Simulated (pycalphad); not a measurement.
CALPHAD calculation (pycalphad, COST 507 light-alloy database (1999)), 1 atm. These are 1990s assessments: newer ones move some temperatures and phases. Diffusion is slow at the low end, where real alloys seldom reach equilibrium.

Problem. How does the equilibrium phase assembly of Mg-2.573Cu (wt.%) change on cooling from 777 °C to 77 °C?

Solution. 
| T (°C) | phases above | phases below |
|---|---|---|
| 641.5 | liquid | hcp + liquid |
| 486.6 | hcp + liquid | CUMG2 + hcp |
Changes were sought between steps of 20 K, so a narrower field can be missed.

Database names, with the compositions (at.%) that they take in these runs: CUMG2: Mg 67 Cu 33.
